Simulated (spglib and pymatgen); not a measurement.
Space group P-3m1 (No. 164); a = 4.180 Å, b = 4.180 Å, c = 18.213 Å, α = 90.00°, β = 90.00°, γ = 120.00°

```
atom  site  symmetry       x       y       z
----  ----  --------  ------  ------  ------
Pr      2c       3m.  0.0000  0.0000  0.3879
Pr      1a      -3m.  0.0000  0.0000  0.0000
Al      2d       3m.  0.3333  0.6667  0.2430
Al      2d       3m.  0.6667  0.3333  0.1405
Si      2d       3m.  0.3333  0.6667  0.1044
Si      2d       3m.  0.3333  0.6667  0.4968
Si      2d       3m.  0.6667  0.3333  0.2797
```

In the conventional cell, repeated periodically, the Si atom at (0.3333, 0.6667, 0.4968) of the first cell is removed; no atom relaxes.

Q: What space group results, and how do the sites split?

A: Trigonal, point group 3m (order 6, from 12), Pearson symbol hP12. Sites in one of the equivalent settings:

Space group P3m1 (No. 156); a = b = 4.180 Å, c = 18.213 Å, α = β = 90.00°, γ = 120.00°

| atom | site | symmetry | x | y | z |
|---|---|---|---|---|---|
| Pr | 1a | 3m. | 0.0000 | 0.0000 | 0.3879 |
| Pr | 1a | 3m. | 0.0000 | 0.0000 | 0.6121 |
| Pr | 1a | 3m. | 0.0000 | 0.0000 | 0.0000 |
| Al | 1b | 3m. | 0.3333 | 0.6667 | 0.2430 |
| Al | 1c | 3m. | 0.6667 | 0.3333 | 0.7570 |
| Al | 1c | 3m. | 0.6667 | 0.3333 | 0.1405 |
| Al | 1b | 3m. | 0.3333 | 0.6667 | 0.8595 |
| Si | 1b | 3m. | 0.3333 | 0.6667 | 0.1044 |
| Si | 1c | 3m. | 0.6667 | 0.3333 | 0.8956 |
| Si | 1c | 3m. | 0.6667 | 0.3333 | 0.5032 |
| Si | 1b | 3m. | 0.3333 | 0.6667 | 0.7203 |
| Si | 1c | 3m. | 0.6667 | 0.3333 | 0.2797 |

Structure: Materials Project mp-571302, relaxed with DFT. Worked out with spglib and pymatgen to 0.01 Å.
